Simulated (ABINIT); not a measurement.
**Worked example: self-consistent single point of GaN (F-43m, 2 atoms in the cell) in ABINIT**

Method: PBE, norm-conserving pseudopotentials (PseudoDojo nc-sr-05 PBE standard) (plane waves; ABINIT).

The input file:

```
# GaN, PseudoDojo nc-sr-05 PBE standard
pp_dirpath "./"
pseudos "Ga.upf, N.upf"
acell 3*1.0
rprim
        -0.0000000000    4.3500550526    4.3500550526
         4.3500550526    0.0000000000    4.3500550526
         4.3500550526    4.3500550526    0.0000000000
natom 2
ntypat 2
znucl 31 7
typat 1 2
xred
         0.0000000000    0.0000000000    0.0000000000
         0.7500000000    0.7500000000    0.7500000000
ecut 42
occopt 1
nband 11
kptopt 1
ngkpt 6 6 6
nshiftk 1
shiftk 0 0 0
nstep 100
tolvrs 1.0e-12
prtwf 0
prtden 0
prtvol 1
```

Output, abridged:

```
 Symmetries : space group F-4 3 m (#216); Bravais cF (face-center cubic)

 -outvars: echo values of preprocessed input variables --------
            acell      1.0000000000E+00  1.0000000000E+00  1.0000000000E+00 Bohr
             ecut      4.20000000E+01 Hartree
              ixc     -101130
         kptrlatt        6    0    0      0    6    0      0    0    6
          kptrlen      3.69114411E+01
            natom           2
            nband          11
            ngfft          36      36      36
             nkpt          16
            nstep         100
             nsym          24
           ntypat           2
            rprim     -0.0000000000E+00  4.3500550526E+00  4.3500550526E+00
                       4.3500550526E+00  0.0000000000E+00  4.3500550526E+00
                       4.3500550526E+00  4.3500550526E+00  0.0000000000E+00
          spgroup         216
           tolvrs      1.00000000E-12
            typat      1  2
             xred      0.0000000000E+00  0.0000000000E+00  0.0000000000E+00
                       7.5000000000E-01  7.5000000000E-01  7.5000000000E-01
            znucl       31.00000    7.00000

== DATASET  1 ==================================================================

 Real(R)+Recip(G) space primitive vectors, cartesian coordinates (Bohr,Bohr^-1):
 R(1)=  0.0000000  4.3500551  4.3500551  G(1)= -0.1149411  0.1149411  0.1149411
 R(2)=  4.3500551  0.0000000  4.3500551  G(2)=  0.1149411 -0.1149411  0.1149411
 R(3)=  4.3500551  4.3500551  0.0000000  G(3)=  0.1149411  0.1149411 -0.1149411
 Unit cell volume ucvol=  1.6463200E+02 bohr^3
 Angles (23,13,12)=  6.00000000E+01  6.00000000E+01  6.00000000E+01 degrees

 getcut: wavevector=  0.0000  0.0000  0.0000  ngfft=  36  36  36
         ecut(hartree)=     42.000   => boxcut(ratio)=   2.00587

12 -101130 2 -1 1902                          pspcod,pspxc,lmax,lloc,mmax
     nproj     2     2     2

12 -101130 1 -1 1058                          pspcod,pspxc,lmax,lloc,mmax
     nproj     2     2     0

   5.38269529E+02                                ecore*ucvol(ha*bohr**3)

_setup2: Arith. and geom. avg. npw (full set) are    2142.431    2142.400

--- !BeginCycle
solver: {iscf: 7, nstep: 100, nline: 4, wfoptalg: 0, }
tolerances: {tolvrs: 1.00E-12, }
...

     iter   Etot(hartree)      deltaE(h)  residm     vres2
 ETOT  1  -85.136326009408    -8.514E+01 6.453E-01 1.892E+03
 ETOT  2  -86.311158609185    -1.175E+00 3.080E-02 3.053E+03
 ETOT  3  -86.852418852316    -5.413E-01 2.520E-02 1.619E+02
 ETOT  4  -86.857194116553    -4.775E-03 1.093E-01 1.383E+02
 ETOT  5  -86.876489741922    -1.930E-02 1.408E-02 1.698E+01
 ETOT  6  -86.879108435882    -2.619E-03 5.035E-03 1.514E+00
   [... 3 lines left out ...]
 ETOT 10  -86.879379707421    -1.039E-08 1.492E-05 6.510E-07
 ETOT 11  -86.879379707584    -1.628E-10 4.577E-06 2.881E-10
 ETOT 12  -86.879379707586    -1.279E-12 1.029E-06 3.211E-11
 ETOT 13  -86.879379707586    -8.527E-14 3.041E-07 2.704E-12
 ETOT 14  -86.879379707587    -9.379E-13 7.301E-08 1.214E-14

 At SCF step   14       vres2   =  1.21E-14 < tolvrs=  1.00E-12 =>converged.

 Cartesian components of stress tensor (hartree/bohr^3)
  sigma(1 1)=  1.93438680E-04  sigma(3 2)=  0.00000000E+00
  sigma(2 2)=  1.93438680E-04  sigma(3 1)=  0.00000000E+00
  sigma(3 3)=  1.93438680E-04  sigma(2 1)=  0.00000000E+00

 ----iterations are completed or convergence reached----

 reduced coordinates (array xred) for    2 atoms
       0.000000000000      0.000000000000      0.000000000000
       0.750000000000      0.750000000000      0.750000000000
 cartesian forces (eV/Angstrom) at end:
    1     -0.00000000000000    -0.00000000000000     0.00000000000000
    2      0.00000000000000     0.00000000000000    -0.00000000000000
 frms,max,avg= 1.2189885E-26 1.9097879E-26   0.000E+00  0.000E+00  0.000E+00 e/A
 length scales=  1.000000000000  1.000000000000  1.000000000000 bohr
              =  0.529177208590  0.529177208590  0.529177208590 angstroms
 Fermi (or HOMO) energy (hartree) =   0.17122   Average Vxc (hartree)=  -0.41863
 Eigenvalues (hartree) for nkpt=  16  k points:
 kpt#   1, nband= 11, wtk=  0.00463, kpt=  0.0000  0.0000  0.0000 (reduced coord)
  -0.39431   -0.32568   -0.32568   -0.32568   -0.31655   -0.31655    0.17122    0.17122
   0.17122    0.22050    0.53662
 prteigrs : prtvol=0 or 1, do not print more k-points.

--- !EnergyTerms
comment             : Components of total free energy in Hartree
kinetic             :  7.00069907553161E+01
hartree             :  2.24602060976469E+01
xc                  : -2.40254589678074E+01
Ewald energy        : -5.71093300237537E+01
psp_core            :  3.26953160563340E+00
local_psp           : -6.20704516134361E+01
non_local_psp       : -3.94108675611858E+01
total_energy        : -8.68793797075866E+01
total_energy_eV     : -2.36410815074183E+03
band_energy         : -3.47154843578784E+00
...

-Cartesian components of stress tensor (GPa)         [Pressure= -5.6912E+00 GPa]
- sigma(1 1)=  5.69116148E+00  sigma(3 2)=  0.00000000E+00
- sigma(2 2)=  5.69116148E+00  sigma(3 1)=  0.00000000E+00
- sigma(3 3)=  5.69116148E+00  sigma(2 1)=  0.00000000E+00

 Calculation completed.
```

The run converged in 14 iterations.

The starting cell comes from a database of computed structures (which also holds hypothetical and non-ambient phases and stackings), without a prior relaxation at this level. Its lattice was rescaled by a random factor within 2.5 % of one. With a pressure of about -6 GPa the cell is away from its equilibrium volume at this level.
